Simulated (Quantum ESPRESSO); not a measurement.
## Cr3SnN: energy against a fixed spin moment

Wanted: E(M) for Cr3SnN from a parallel start.

Calculated with Quantum ESPRESSO 7.5; PBE; plane waves with GBRV 1.5 PBE potentials, no spin-orbit coupling.

### Step 1. The starting structure

The structure is cubic, space group Pm-3m (No. 221). Conventional cell: a = 3.937 Å, b = 3.937 Å, c = 3.937 Å, α = 90.00°, β = 90.00°, γ = 90.00°. Nearest to Cr lie 2 N at 1.97 Å. Sn has 12 Cr at 2.78 Å nearest. Nearest to N lie 6 Cr at 1.97 Å. Farther neighbours and most contacts between anions are not listed.

Coordinates:

```cif
data_structure
_symmetry_space_group_name_H-M 'P 1'
_symmetry_Int_Tables_number 1
_cell_length_a 3.9369
_cell_length_b 3.9369
_cell_length_c 3.9369
_cell_angle_alpha 90.000
_cell_angle_beta 90.000
_cell_angle_gamma 90.000
_cell_volume 61.02
loop_
_atom_site_label
_atom_site_type_symbol
_atom_site_fract_x
_atom_site_fract_y
_atom_site_fract_z
_atom_site_occupancy
Cr1 Cr 0.50000 0.00000 0.50000 1
Cr2 Cr 0.00000 0.50000 0.50000 1
Cr3 Cr 0.50000 0.50000 0.00000 1
Sn4 Sn 0.00000 0.00000 0.00000 1
N5 N 0.50000 0.50000 0.50000 1
```

The cell comes from Materials Project 2023-11-01, a database of computed structures, and need not be the stable phase.

### Step 2. The free run

ASE passes magmoms on as starting_magnetization. pw.x reads values of 1 or more as Bohr magnetons; where all are smaller, it reads them as fractions of the valence charge.

File pw.py:

```python
from ase import Atoms
from ase.calculators.espresso import Espresso, EspressoProfile

atoms = Atoms(['Cr', 'Cr', 'Cr', 'Sn', 'N'],
    cell=[[3.936886, 0.0, 0.0],
         [0.0, 3.936886, 0.0],
         [0.0, 0.0, 3.936886]],
    scaled_positions=[[0.5, 0.0, 0.5],
         [0.0, 0.5, 0.5],
         [0.5, 0.5, 0.0],
         [0.0, 0.0, 0.0],
         [0.5, 0.5, 0.5]],
    pbc=True,
    magmoms=[2.5, 2.5, 2.5, 0.0, 0.0])
input_data = {
    'control': {'calculation': 'scf', 'prefix': 'pwscf', 'outdir': './tmp', 'disk_io': 'nowf'},
    'system': {'ecutwfc': 40.0, 'ecutrho': 280.0, 'nbnd': 44, 'occupations': 'smearing', 'smearing': 'fd', 'degauss': 0.00367493, 'nspin': 2},
    'electrons': {'conv_thr': 1e-08, 'electron_maxstep': 150, 'mixing_beta': 0.3, 'mixing_ndim': 4},
}
atoms.calc = Espresso(
    profile=EspressoProfile(command='mpirun -n 2 pw.x -nk 2', pseudo_dir='pseudo'),
    pseudopotentials={'N': 'n_pbe_v1.2.uspp.F.UPF', 'Sn': 'sn_pbe_v1.4.uspp.F.UPF', 'Cr': 'cr_pbe_v1.5.uspp.F.UPF'},
    input_data=input_data,
    kpts=(8, 8, 8),
    koffset=(1, 1, 1))
atoms.get_potential_energy()
energy = atoms.calc.results['free_energy']
print(f'free energy: {energy:.6f} eV')
print('site moments (muB):', atoms.get_magnetic_moments().round(3))
```

Started as:

```
OMP_NUM_THREADS=1 python3 pw.py > pw.log
```

The log of the run:

```text
free energy: -9604.274278 eV
site moments (muB): [ 0.772  0.772  0.772 -0.043 -0.063]

--- espresso.pwo ---
Program PWSCF v.7.5 starts

Warning: card &CELL ignored
Warning: card &FCP ignored
Warning: card &RISM ignored

     Message from routine setup:
     using ibrav=0 with symmetry is DISCOURAGED, use correct ibrav instead

     K-points division:     npool     =       2
     Subspace diagonalization in iterative solution of the eigenvalue problem:

     G-vector sticks info
     --------------------
     sticks:   dense  smooth     PW     G-vecs:    dense   smooth      PW
     Sum        1229     697    221                32531    13997    2373

     Using Slab Decomposition

     bravais-lattice index     =            0
     lattice parameter (alat)  =       7.4396  a.u.
     unit-cell volume          =     411.7704 (a.u.)^3
     number of atoms/cell      =            5
     number of atomic types    =            3
     number of electrons       =        61.00
     number of Kohn-Sham states=           44
     kinetic-energy cutoff     =      40.0000  Ry
     charge density cutoff     =     280.0000  Ry
     scf convergence threshold =      1.0E-08
     mixing beta               =       0.3000
     number of iterations used =            4  plain     mixing
     Exchange-correlation= SLA  PW   PBE  PBE
                           (   1   4   3   4   0   0   0)

     celldm(1)=   7.439636  celldm(2)=   0.000000  celldm(3)=   0.000000
     celldm(4)=   0.000000  celldm(5)=   0.000000  celldm(6)=   0.000000

     crystal axes: (cart. coord. in units of alat)
               a(1) = (   1.000000   0.000000   0.000000 )
               a(2) = (   0.000000   1.000000   0.000000 )
               a(3) = (   0.000000   0.000000   1.000000 )

     reciprocal axes: (cart. coord. in units 2 pi/alat)
               b(1) = (  1.000000  0.000000  0.000000 )
               b(2) = (  0.000000  1.000000  0.000000 )
               b(3) = (  0.000000  0.000000  1.000000 )

     PseudoPot. # 1 for Cr read from file:
     cr_pbe_v1.5.uspp.F.UPF
     Pseudo is Ultrasoft + core correction, Zval = 14.0
     Generated by new atomic code, or converted to UPF format
     Using radial grid of  857 points,  6 beta functions with:
                l(1) =   0
                l(2) =   0
                l(3) =   1
                l(4) =   1
                l(5) =   2
                l(6) =   2
     Q(r) pseudized with  8 coefficients,  rinner =    0.950   0.950   0.950
                                                       0.950   0.950

     PseudoPot. # 2 for Sn read from file:
     sn_pbe_v1.4.uspp.F.UPF
     Pseudo is Ultrasoft + core correction, Zval = 14.0
     Generated by new atomic code, or converted to UPF format
     Using radial grid of  891 points,  6 beta functions with:
                l(1) =   0
                l(2) =   0
                l(3) =   1
                l(4) =   1
                l(5) =   2
                l(6) =   2
     Q(r) pseudized with  8 coefficients,  rinner =    1.350   1.350   1.350
                                                       1.350   1.350

     PseudoPot. # 3 for N  read from file:
     n_pbe_v1.2.uspp.F.UPF
     Pseudo is Ultrasoft + core correction, Zval =  5.0
     Generated by new atomic code, or converted to UPF format
     Using radial grid of  729 points,  4 beta functions with:
                l(1) =   0
                l(2) =   0
                l(3) =   1
                l(4) =   1
     Q(r) pseudized with  8 coefficients,  rinner =    0.900   0.900   0.900

     atomic species   valence    mass     pseudopotential
     Cr               14.00    51.99610     Cr( 1.00)
     Sn               14.00   118.71000     Sn( 1.00)
     N                 5.00    14.00700     N ( 1.00)

     Starting magnetic structure
     atomic species   magnetization
     Cr              0.179
     Sn              0.000
     N               0.000

     48 Sym. Ops., with inversion, found

   Cartesian axes

     site n.     atom                  positions (alat units)
         1        Cr     tau(   1) = (   0.5000000   0.0000000   0.5000000  )
         2        Cr     tau(   2) = (   0.0000000   0.5000000   0.5000000  )
         3        Cr     tau(   3) = (   0.5000000   0.5000000   0.0000000  )
         4        Sn     tau(   4) = (   0.0000000   0.0000000   0.0000000  )
         5        N      tau(   5) = (   0.5000000   0.5000000   0.5000000  )

     number of k points=    20  Fermi-Dirac smearing, width (Ry)=  0.0037
                       cart. coord. in units 2pi/alat
        k(    1) = (   0.0625000   0.0625000   0.0625000), wk =   0.0156250
        k(    2) = (   0.0625000   0.0625000   0.1875000), wk =   0.0468750
        k(    3) = (   0.0625000   0.0625000   0.3125000), wk =   0.0468750
        k(    4) = (   0.0625000   0.0625000   0.4375000), wk =   0.0468750
        k(    5) = (   0.0625000   0.1875000   0.1875000), wk =   0.0468750
        [... 15 further k-points ...]

     Dense  grid:    32531 G-vectors     FFT dimensions: (  40,  40,  40)

     Smooth grid:    13997 G-vectors     FFT dimensions: (  30,  30,  30)

     Check: negative core charge=   -0.000008
     Generating pointlists ...
     new r_m :   0.2063 (alat units)  1.5344 (a.u.) for type    1
     new r_m :   0.2917 (alat units)  2.1700 (a.u.) for type    2
     new r_m :   0.2063 (alat units)  1.5344 (a.u.) for type    3

     Initial potential from superposition of free atoms

     starting charge      56.9999, renormalised to      61.0000

     negative rho (up, down):  3.892E-03 2.707E-03
     Starting wfcs are   43 randomized atomic wfcs +    1 random wfcs

     Self-consistent Calculation

     iteration #  1     ecut=    40.00 Ry     beta= 0.30
     Davidson diagonalization with overlap
     ethr =  1.00E-02,  avg # of iterations =  5.8

     negative rho (up, down):  4.111E-03 3.736E-03

     total energy              =    -704.66734710 Ry
     estimated scf accuracy    <       7.35753218 Ry

     total magnetization       =     2.01 Bohr mag/cell
     absolute magnetization    =     2.33 Bohr mag/cell

     iteration #  2     ecut=    40.00 Ry     beta= 0.30
     Davidson diagonalization with overlap
     ethr =  1.00E-02,  avg # of iterations =  2.0

     negative rho (up, down):  3.085E-03 4.104E-03

     total energy              =    -705.77557669 Ry
     estimated scf accuracy    <       0.83730487 Ry

     total magnetization       =     5.17 Bohr mag/cell
     absolute magnetization    =     5.51 Bohr mag/cell

     iteration #  3     ecut=    40.00 Ry     beta= 0.30
     Davidson diagonalization with overlap
     ethr =  1.37E-03,  avg # of iterations =  2.1

     negative rho (up, down):  2.056E-03 4.655E-03

     total energy              =    -705.86400103 Ry
     estimated scf accuracy    <       0.11377774 Ry

     total magnetization       =     4.58 Bohr mag/cell
     absolute magnetization    =     4.91 Bohr mag/cell

     [... further iterations left out ...]

     iteration # 17     ecut=    40.00 Ry     beta= 0.30
     Davidson diagonalization with overlap
     ethr =  4.03E-09,  avg # of iterations =  2.8

     negative rho (up, down):  1.649E-03 4.398E-03

     total energy              =    -705.90120033 Ry
     estimated scf accuracy    <       0.00000032 Ry

     total magnetization       =     2.75 Bohr mag/cell
     absolute magnetization    =     3.01 Bohr mag/cell

     iteration # 18     ecut=    40.00 Ry     beta= 0.30
     Davidson diagonalization with overlap
     ethr =  5.25E-10,  avg # of iterations =  2.5

     negative rho (up, down):  1.652E-03 4.395E-03

     total energy              =    -705.90120088 Ry
     estimated scf accuracy    <       0.00000013 Ry

     total magnetization       =     2.74 Bohr mag/cell
     absolute magnetization    =     3.01 Bohr mag/cell

     iteration # 19     ecut=    40.00 Ry     beta= 0.30
     Davidson diagonalization with overlap
     ethr =  2.15E-10,  avg # of iterations =  2.4

     negative rho (up, down):  1.652E-03 4.395E-03

     total energy              =    -705.90120110 Ry
     estimated scf accuracy    <       0.00000003 Ry

     total magnetization       =     2.74 Bohr mag/cell
     absolute magnetization    =     3.00 Bohr mag/cell

     iteration # 20     ecut=    40.00 Ry     beta= 0.30
     Davidson diagonalization with overlap
     ethr =  5.17E-11,  avg # of iterations =  2.1

     negative rho (up, down):  1.653E-03 4.395E-03

     Magnetic moment per site  (integrated on atomic sphere of radius R)
     atom   1 (R=0.206)  charge= 10.9678  magn=  0.7722
     atom   2 (R=0.206)  charge= 10.9678  magn=  0.7722
     atom   3 (R=0.206)  charge= 10.9678  magn=  0.7722
     atom   4 (R=0.292)  charge= 11.7947  magn= -0.0428
     atom   5 (R=0.206)  charge=  4.3650  magn= -0.0632

     End of self-consistent calculation

     [... lines left out ...]
     the Fermi energy is    17.6125 ev

!    total energy              =    -705.90120118 Ry
     estimated scf accuracy    <          7.9E-09 Ry
     smearing contrib. (-TS)   =      -0.00438105 Ry
     internal energy E=F+TS    =    -705.89682013 Ry

     The total energy is F=E-TS. E is the sum of the following terms:
     one-electron contribution =    -233.08259547 Ry
     hartree contribution      =     156.51184623 Ry
     xc contribution           =    -116.12532548 Ry
     ewald contribution        =    -513.20074541 Ry

     total magnetization       =     2.74 Bohr mag/cell
     absolute magnetization    =     3.00 Bohr mag/cell

     convergence has been achieved in  20 iterations

=------------------------------------------------------------------------------=
   JOB DONE.
=------------------------------------------------------------------------------=
```

Run time: 46 s. Hardware: 2 MPI ranks of Arm Neoverse V2, shared host; peak memory 0.29 GiB.

Spin moment in the atom's sphere by atom:

| atom | spin moment in the atom's sphere (μB) |
| --- | --- |
| Cr1 | 0.772 |
| Cr2 | 0.772 |
| Cr3 | 0.772 |
| Sn4 | -0.043 |
| N5 | -0.063 |

This step gave:

- smearing term TS: 0.05961 eV
- magnetization: 2.74 μB
- absolute magnetization: 3.003 μB
- final state: ferromagnetic

### Step 3. Moment fixed at 0 μB

The two spin channels are filled to separate Fermi energies, so that the total moment meets the target. Half of the up one less the down one is the slope dE/dM.

Edit pw.py of step 2 so:

```diff
@@ -13,6 +13,6 @@
     pbc=True,
-    magmoms=[2.5, 2.5, 2.5, 0.0, 0.0])
+    magmoms=[0.125, 0.125, 0.125, 0.0, 0.0])
 input_data = {
     'control': {'calculation': 'scf', 'prefix': 'pwscf', 'outdir': './tmp', 'disk_io': 'nowf'},
-    'system': {'ecutwfc': 40.0, 'ecutrho': 280.0, 'nbnd': 44, 'occupations': 'smearing', 'smearing': 'fd', 'degauss': 0.00367493, 'nspin': 2},
+    'system': {'ecutwfc': 40.0, 'ecutrho': 280.0, 'nbnd': 43, 'occupations': 'smearing', 'smearing': 'fd', 'degauss': 0.00367493, 'nspin': 2, 'tot_magnetization': 0.0},
     'electrons': {'conv_thr': 1e-08, 'electron_maxstep': 150, 'mixing_beta': 0.3, 'mixing_ndim': 4},
```

File espresso.pwi:

```
&CONTROL
   calculation      = 'scf'
   outdir           = './tmp'
   prefix           = 'pwscf'
   disk_io          = 'nowf'
   pseudo_dir       = 'pseudo'
/
&SYSTEM
   nbnd             = 43
   tot_magnetization = 0.0
   ecutwfc          = 40.0
   ecutrho          = 280.0
   occupations      = 'smearing'
   degauss          = 0.00367493
   smearing         = 'fd'
   nspin            = 2
   starting_magnetization(1) = 0.125
   starting_magnetization(2) = 0.0
   starting_magnetization(3) = 0.0
   ntyp             = 3
   nat              = 5
   ibrav            = 0
/
&ELECTRONS
   electron_maxstep = 150
   conv_thr         = 1e-08
   mixing_beta      = 0.3
   mixing_ndim      = 4
/
&IONS
/
&CELL
/
&FCP
/
&RISM
/
ATOMIC_SPECIES
Cr  51.9961 cr_pbe_v1.5.uspp.F.UPF
Sn  118.71 sn_pbe_v1.4.uspp.F.UPF
N  14.007 n_pbe_v1.2.uspp.F.UPF

K_POINTS automatic
8 8 8  1 1 1

CELL_PARAMETERS angstrom
3.93688600000000 0.00000000000000 0.00000000000000
0.00000000000000 3.93688600000000 0.00000000000000
0.00000000000000 0.00000000000000 3.93688600000000

ATOMIC_POSITIONS angstrom
Cr  1.9684430000 0.0000000000 1.9684430000  
Cr  0.0000000000 1.9684430000 1.9684430000  
Cr  1.9684430000 1.9684430000 0.0000000000  
Sn  0.0000000000 0.0000000000 0.0000000000  
N  1.9684430000 1.9684430000 1.9684430000
```

Started as:

```
OMP_NUM_THREADS=1 python3 pw.py > pw.log
```

The log of the run:

```text
     [... lines left out ...]
free energy: -9604.256733 eV
site moments (muB): [-0. -0. -0. -0.  0.]
--- espresso.pwo ---
Program PWSCF v.7.5 starts
     [... lines left out ...]
     number of atoms/cell      =            5
     [... lines left out ...]
     number of electrons       =        61.00 (up:  30.50, down:  30.50)
     number of Kohn-Sham states=           43
     kinetic-energy cutoff     =      40.0000  Ry
     charge density cutoff     =     280.0000  Ry
     scf convergence threshold =      1.0E-08
     [... lines left out ...]
     48 Sym. Ops., with inversion, found
     [... lines left out ...]
     number of k points=    20  Fermi-Dirac smearing, width (Ry)=  0.0037
     [... lines left out ...]
     iteration # 15     ecut=    40.00 Ry     beta= 0.30
     [... lines left out ...]
     Magnetic moment per site  (integrated on atomic sphere of radius R)
     atom   1 (R=0.206)  charge= 10.9560  magn= -0.0000
     atom   2 (R=0.206)  charge= 10.9560  magn= -0.0000
     atom   3 (R=0.206)  charge= 10.9560  magn= -0.0000
     atom   4 (R=0.292)  charge= 11.7987  magn= -0.0000
     atom   5 (R=0.206)  charge=  4.3638  magn=  0.0000
     [... lines left out ...]
     the spin up/dw Fermi energies are    17.7194   17.7196 ev
!    total energy              =    -705.89991161 Ry
     estimated scf accuracy    <          9.2E-09 Ry
     smearing contrib. (-TS)   =      -0.00328481 Ry
     [... lines left out ...]
     total magnetization       =     0.00 Bohr mag/cell
     absolute magnetization    =     0.00 Bohr mag/cell
     convergence has been achieved in  15 iterations
```

Run time: 34 s. Hardware: 2 MPI ranks; peak memory 0.32 GiB.

Read from the output:

```yaml
magnetization: 0 μB
absolute_magnetization: 0 μB
half_the_difference_of_the_two_fermi_energies: -0.1 meV
largest_moment: 0 μB
```

### Step 4. Moment fixed at 0.568 μB

Edit pw.py of step 3 so:

```diff
@@ -13,6 +13,6 @@
     pbc=True,
-    magmoms=[0.125, 0.125, 0.125, 0.0, 0.0])
+    magmoms=[0.1893, 0.1893, 0.1893, 0.0, 0.0])
 input_data = {
     'control': {'calculation': 'scf', 'prefix': 'pwscf', 'outdir': './tmp', 'disk_io': 'nowf'},
-    'system': {'ecutwfc': 40.0, 'ecutrho': 280.0, 'nbnd': 43, 'occupations': 'smearing', 'smearing': 'fd', 'degauss': 0.00367493, 'nspin': 2, 'tot_magnetization': 0.0},
+    'system': {'ecutwfc': 40.0, 'ecutrho': 280.0, 'nbnd': 43, 'occupations': 'smearing', 'smearing': 'fd', 'degauss': 0.00367493, 'nspin': 2, 'tot_magnetization': 0.568},
     'electrons': {'conv_thr': 1e-08, 'electron_maxstep': 150, 'mixing_beta': 0.3, 'mixing_ndim': 4},
```

Started as:

```
OMP_NUM_THREADS=1 python3 pw.py > pw.log
```

The log of the run:

```text
     [... lines left out ...]
free energy: -9604.257968 eV
site moments (muB): [ 0.169  0.169  0.169 -0.016 -0.017]
--- espresso.pwo ---
Program PWSCF v.7.5 starts
     [... lines left out ...]
     number of atoms/cell      =            5
     [... lines left out ...]
     number of electrons       =        61.00 (up:  30.78, down:  30.22)
     number of Kohn-Sham states=           43
     kinetic-energy cutoff     =      40.0000  Ry
     charge density cutoff     =     280.0000  Ry
     scf convergence threshold =      1.0E-08
     [... lines left out ...]
     48 Sym. Ops., with inversion, found
     [... lines left out ...]
     number of k points=    20  Fermi-Dirac smearing, width (Ry)=  0.0037
     [... lines left out ...]
     iteration # 15     ecut=    40.00 Ry     beta= 0.30
     [... lines left out ...]
     Magnetic moment per site  (integrated on atomic sphere of radius R)
     atom   1 (R=0.206)  charge= 10.9568  magn=  0.1686
     atom   2 (R=0.206)  charge= 10.9568  magn=  0.1686
     atom   3 (R=0.206)  charge= 10.9568  magn=  0.1686
     atom   4 (R=0.292)  charge= 11.7984  magn= -0.0161
     atom   5 (R=0.206)  charge=  4.3640  magn= -0.0170
     [... lines left out ...]
     the spin up/dw Fermi energies are    17.6947   17.6999 ev
!    total energy              =    -705.90000238 Ry
     estimated scf accuracy    <          3.4E-09 Ry
     smearing contrib. (-TS)   =      -0.00381143 Ry
     [... lines left out ...]
     total magnetization       =     0.57 Bohr mag/cell
     absolute magnetization    =     0.66 Bohr mag/cell
     convergence has been achieved in  15 iterations
```

Wall time 35 s (2 MPI ranks); peak memory 0.37 GiB; 69 s of CPU time.

Spin moment in the atom's sphere by atom:

| atom | spin moment in the atom's sphere (μB) |
| --- | --- |
| Cr1 | 0.169 |
| Cr2 | 0.169 |
| Cr3 | 0.169 |
| Sn4 | -0.016 |
| N5 | -0.017 |

Read from the output:

```yaml
magnetization: 0.568 μB
absolute_magnetization: 0.655 μB
half_the_difference_of_the_two_fermi_energies: -2.6 meV
```

(Part 1 of 2 ends here.)

[Logs and program files are shortened in this print: banners, set-up blocks, solver, clock and traceback lines can be left out without a mark of their own.]

[Logs are printed without paths, hosts, clocks, repeated set-up lines and the standing remarks that a program may print on its own settings, such as how far it seeks lower states.]

[Hosts, paths, dates, database ids (printed as entryN), source tags and the programs' standing remarks are cut or masked in the printed files.]

[Where a cell is said to come from a database of computed structures, the database is the Materials Project.]
